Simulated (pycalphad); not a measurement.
# Phase fractions of Al-10.54Cu-0.8148Li (wt.%)

Source of the numbers: pycalphad with the COST 507 light-alloy database (1999); pressure 1 atm. These are 1990s assessments: newer ones move some temperatures and phases. Phase fractions are per mole of atoms. Kinetics are ignored, which matters at the lower temperatures.

| T (°C) | liquid | fcc | ALCULI_TB | ALCULI_T1 |
|---|---|---|---|---|
| 652 | 1.000 | - | - | - |
| 627 | 0.840 | 0.160 | - | - |
| 602 | 0.467 | 0.533 | - | - |
| 577 | 0.314 | 0.686 | - | - |
| 552 | 0.220 | 0.780 | - | - |
| 527 | - | 0.916 | 0.084 | - |
| 502 | - | 0.900 | 0.100 | - |
| 477 | - | 0.889 | 0.111 | - |
| 452 | - | 0.880 | 0.120 | - |
| 427 | - | 0.873 | 0.127 | - |
| 402 | - | 0.868 | 0.129 | 0.003 |
| 377 | - | 0.861 | 0.120 | 0.020 |
| 352 | - | 0.855 | 0.111 | 0.035 |
| 327 | - | 0.850 | 0.102 | 0.048 |
| 302 | - | 0.845 | 0.094 | 0.061 |
| 277 | - | 0.842 | 0.087 | 0.071 |
| 252 | - | 0.839 | 0.081 | 0.080 |
| 227 | - | 0.837 | 0.075 | 0.088 |
| 202 | - | 0.835 | 0.071 | 0.095 |
| 177 | - | 0.833 | 0.067 | 0.100 |
| 152 | - | 0.832 | 0.064 | 0.104 |
| 127 | - | 0.831 | 0.061 | 0.107 |

Database names, with the compositions (at.%) that they take in these runs: ALCULI_TB: Al 60 Cu 32 Li 8; ALCULI_T1: Al 50 Cu 25 Li 25.
